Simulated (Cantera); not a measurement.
Predominance diagram of Li at 1200 K against the partial pressures of O2 and F2 (log10, bar). Source: NASA polynomial tables (part measured, part estimated), evaluated in Cantera. Candidates: Li(l), LiF(l), Li2O(s). Only these pure phases compete in this equilibrium. Not in the tables: the peroxide.

```
log p(F2) \ log p(O2)
        columns: -11, -10.3, -9.6, -8.9, -8.2, -7.6, -6.9, -6.2, -5.5, -4.8, -4.1, -3.4, -2.8, -2.1, -1.4, -0.7, 0
      1  A A A A A A A A A A A A A A A A A
   -1.6  A A A A A A A A A A A A A A A A A
   -4.3  A A A A A A A A A A A A A A A A A
   -6.9  A A A A A A A A A A A A A A A A A
   -9.6  A A A A A A A A A A A A A A A A A
  -12.2  A A A A A A A A A A A A A A A A A
  -14.9  A A A A A A A A A A A A A A A A A
  -17.5  A A A A A A A A A A A A A A A A A
  -20.1  A A A A A A A A A A A A A A A A A
  -22.8  A A A A A A A A A A A A A A A A A
  -25.4  A A A A A A A A A A A A A A A B B
  -28.1  A A A A A A A B B B B B B B B B B
  -30.7  B B B B B B B B B B B B B B B B B
  -33.4  B B B B B B B B B B B B B B B B B
    -36  B B B B B B B B B B B B B B B B B
```

A: LiF(l); B: Li2O(s).
